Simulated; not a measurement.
**A self-consistent single point of Mg6MnSi (Amm2, 8 atoms in the cell) with the unnamed code**

Method of the run: LDA (PW92), default PAW files made with PBE (plane waves; the unnamed code).

The input file:

Input for the unnamed code:
```yaml
# Mg6MnSi
crystal:
  lattice:
    - [4.884364, 0.000000, 0.000000]
    - [0.000000, 3.062906, 5.335415]
    - [0.000000, -3.062906, 5.335415]
  atoms:
    - { symbol: Mg, position: [0.500000, 0.665490, 0.167510] }
    - { symbol: Mg, position: [0.500000, 0.167510, 0.665490] }
    - { symbol: Mg, position: [0.000000, 0.838940, 0.333360] }
    - { symbol: Mg, position: [0.000000, 0.333360, 0.838940] }
    - { symbol: Mg, position: [0.000000, 0.328250, 0.328250] }
    - { symbol: Mg, position: [0.000000, 0.829800, 0.829800] }
    - { symbol: Mn, position: [0.500000, 0.168230, 0.168230], spin: 4.0 }
    - { symbol: Si, position: [0.500000, 0.668410, 0.668410] }
basis:
  ecutwfc: 420.0
kpoints:
  mp_grid: { grid: [5, 4, 4] }
hamiltonian:
  xc: lda
  pseudopotentials: { kind: paw }
magnetization:
  spin_polarized: true
scf:
  occupations: { method: cold, width: 0.1 }
output:
  forces: true
  eigenvalues: true
  stress: true
```

The program printed (abridged):

```
WARN dft: RAYON_NUM_THREADS=1 ignored (pool sized by the plan → 1); use --threads N
Pseudopotentials: kind: paw
Pseudopotential: Mg, paw, valence charge 10
Pseudopotential: Mn, paw, valence charge 15
Pseudopotential: Si, paw, valence charge 4
Crystal: 8 atoms, lattice volume = 159.639 Å³
Basis set: ecut = 420 eV, 3123 PW (Γ)
Bands: 50, of which v1, the nominal top of the filled ones, is band 40 counted from 1 (39 counted from 0)
Symmetry: 4 space group operations
Space group: Amm2 (ITA 38), of the structure as read, at distance tolerance 5.4e-5 Å
Magnetic group: BNS 38.187 (UNI 285), of the structure as read, at distance tolerance 5.4e-5 Å
k-points: 21 of 80 (time reversal used)
PAW frozen core: Mg, regenerated for the run's functional, and the local potential with it
PAW frozen core: Mn, regenerated for the run's functional, and the local potential with it
PAW frozen core: Si, regenerated for the run's functional, and the local potential with it
Initial density: superposition of atomic densities (chi_scale 0.1, normalization cell, long waves kept (reshape's long-wave potential 0.01 eV rms))
Starting moments: Σ|m| = 4 μB on 1 of 8 sites
Initial wavefunctions: pseudopotential atomic-orbital guess
Eigensolver: davidson
Functional: x = slater, c = lda
SCF iter   1: F=—  HF=-15857.584106 eV  |F-HF|=—  |Δ(HF+E_count)|=         —  Δρ=1.78e-2 (↑1.06e-2 ↓1.78e-2)  dr2=2.66e0  dr2_m=3.81e-2  M=3.466 μB ∫|m|=4.104 μB  β_m=0.30  ethr=3.10e-3  ⟨swp⟩=9.2  Hψ=8567  notcnv=0
Mixer restart at iter 1: flushing history
all-band conjugate gradients solve this SCF's bands
preconditioner: auto → Kerker (q_TF=auto, 2.426 Å⁻¹)
spin=Collinear: Kerker preconditioning applied to the charge; magnetization (m = ρ↑ − ρ↓) channel mixes plain (no charge-response kernel on spin).
SCF iter   2: F=—  HF=-15857.992331 eV  |F-HF|=—  |Δ(HF+E_count)|=   4.08e-1  Δρ=1.26e-2 (↑6.70e-3 ↓1.26e-2)  dr2=1.37e0  dr2_m=5.22e-2  M=3.402 μB ∫|m|=4.086 μB  β_m=0.54  ethr=3.10e-3  ⟨swp⟩=2.1  Hψ=2900  notcnv=0  defer=139
   [... lines left out ...]
SCF iter  11: F=—  HF=-15858.047562 eV  |F-HF|=—  |Δ(HF+E_count)|=   2.52e-5  S|Δr|=    0.00e0  Δρ=1.64e-4 (↑1.16e-4 ↓1.64e-4)  dr2=1.51e-4  dr2_m=2.54e-6  M=3.381 μB ∫|m|=4.218 μB  β_m=0.50  ethr=4.29e-8  ⟨swp⟩=2.0  Hψ=3643  notcnv=0  defer=132
SCF iter  12: F=—  HF=-15858.047551 eV  |F-HF|=—  |Δ(HF+E_count)|=   1.03e-5  S|Δr|=    0.00e0  Δρ=1.69e-5 (↑1.69e-5 ↓1.54e-5)  dr2=3.08e-6  dr2_m=3.79e-8  M=3.379 μB ∫|m|=4.217 μB  β_m=0.75  ethr=4.29e-8  ⟨swp⟩=2.0  Hψ=2806  notcnv=0  defer=132
SCF iter  13: F=—  HF=-15858.047551 eV  |F-HF|=—  |Δ(HF+E_count)|=   5.55e-7  S|Δr|=    0.00e0  Δρ=4.44e-6 (↑4.44e-6 ↓4.33e-6)  dr2=1.69e-7  dr2_m=2.82e-9  M=3.379 μB ∫|m|=4.217 μB  β_m=0.87  ethr=3.90e-9  ⟨swp⟩=2.0  Hψ=2325  notcnv=0  defer=132
SCF iter  14: F=-15858.047551 eV  HF=-15858.047551 eV  |F-HF|=1.54e-9  |Δ(HF+E_count)|=   2.51e-8  S|Δr|=    0.00e0  Δρ=6.59e-7 (↑5.61e-7 ↓6.59e-7)  dr2=2.54e-9  dr2_m=2.45e-10  M=3.379 μB ∫|m|=4.217 μB  ethr=1.27e-10  ⟨swp⟩=10.6  Hψ=8312  notcnv=0
SCF 1 converged in 14 iterations: F = -15858.047551 eV  dr2 = 2.54e-9
Stability not checked (fill_not_monotonic)
SCF converged after 14 iterations
Magnetization: 3.3790 μB (41.1895 up, 37.8105 down)
Absolute magnetization: 4.2172 μB (∫|ρ↑−ρ↓|, with the PAW one-centre terms)
Spin contamination: 0.4659 ħ² per cell (⟨S²⟩ above its minimum at these occupations)
Per-site moments (μB) at R_I (Å): [(-0.04645868184615238, 1.2496428196105323), (-0.04645868184615213, 1.2496428196105323), (-0.023677948666746624, 1.235249059217479), (-0.023677948666746947, 1.235249059217479), (-0.03495600175225777, [...]
Free energy (F): -15858.047551 eV
Harris-Foulkes:  -15858.047551 eV  (|F-HF|=1.54e-9)
Internal energy: -15858.049989 eV  (E = F + TS)
E sigma→0 (E₀):  -15858.048364 eV
Entropy (-TS):   0.002439 eV (0.305 meV/atom)
Fermi energy:    7.019249 eV
--- Per-component energies (eV) ---
  E_band       = -2393.664797
  E_kinetic    = 793.252815
  E_local      = -12133.792988  (includes V_loc(G=0)·N_el)
  E_nonlocal   = 858.440034
  E_hartree    = 4489.262559
  E_xc         = -335.289568
  E_vxc        = -410.281097  (∫ρ·V_xc dr)
  E_paw        = -3359.781121  (= ΣΔE_a)
  E_vpaw       = -479.809322  (= ΣTr[D̂ρ^β])
  E_aug_tail   = 0.000000  (compensation charges beyond the density's cutoff)
  E_ewald      = -6171.512880
  E_core_change = 1.371160  (= ΣΔE_core)
  E_smearing   = 0.002439  (= −TS)
  E_closure    = 0.000000  (closes the sum)
  Σ components = -15858.047551   (vs F -15858.047551, Δ=0.00e0)
--- Forces (eV/Å), atoms counted from 1 ---
  atom   1  Mg     0.00000000    -0.00060764    -0.00642654
  atom   2  Mg     0.00000000     0.00060764    -0.00642654
  atom   3  Mg     0.00000000     0.02460413     0.06298538
  atom   4  Mg    -0.00000000    -0.02460413     0.06298538
  atom   5  Mg     0.00000000     0.00000000    -0.10310521
  atom   6  Mg     0.00000000     0.00000000    -0.07784371
  atom   7  Mn     0.00000000     0.00000000     0.02149111
   [... lines left out ...]
  max |Σ_I F_I| component: 2.21e-6 eV/Å
--- Stress (GPa, compression-positive) ---
       -3.957304       0.000000       0.000000
        0.000000      -3.593248       0.000000
        0.000000       0.000000      -4.116655
  P = ⅓ Tr σ = -3.8891 GPa (-38.891 kbar)
  The stress holds the Pulay correction. Without it, at fixed plane waves, as pw.x and ABINIT print it: P = -3.9003 GPa
--- Band table (eV; the first three rows and the last of 42) ---
  k-point 0 ↑: bands = ["-73.1536", "-68.3003", "-68.1799", "-68.1781", "-68.1741", "-68.1723", "-67.9188", "-42.3049", "-42.2811", "-42.1995", "-35.7321", "-35.7301", "-35.7300", "-35.6214", "-35.6212", "-35.6193", "-35.6174", "-35.6136", [...]
  k-point 1 ↑: bands = ["-73.1536", "-68.3002", "-68.1797", "-68.1783", "-68.1738", "-68.1725", "-67.9188", "-42.3049", "-42.2811", "-42.1995", "-35.7321", "-35.7299", "-35.7292", "-35.6193", "-35.6192", "-35.6179", "-35.6174", "-35.6143", [...]
  k-point 2 ↑: bands = ["-73.1536", "-68.3002", "-68.1791", "-68.1789", "-68.1732", "-68.1731", "-67.9188", "-42.3049", "-42.2811", "-42.1995", "-35.7320", "-35.7297", "-35.7283", "-35.6194", "-35.6174", "-35.6170", "-35.6155", "-35.6103", [...]
  k-point 20 ↓: bands = ["-69.5775", "-68.2985", "-68.1862", "-68.1856", "-68.1844", "-68.1837", "-67.9280", "-38.8114", "-38.7643", "-38.7514", "-35.7312", "-35.7277", "-35.7254", "-35.6359", "-35.6322", "-35.6315", "-35.6279", "-35.6168", [...]
```

The run converged in 14 iterations.

The starting cell comes from a database of computed structures (which also holds hypothetical and non-ambient phases and stackings), without a prior relaxation at this level. Its lattice was rescaled by a random factor within 2.5 % of one. With one magnetic atom in the cell only a parallel order is possible. With a pressure of about -4 GPa the cell is away from its equilibrium volume at this level. The unnamed code's pressure includes its estimate of the finite-basis (Pulay) stress.

Cost on one core of a shared machine: roughly 30 s.
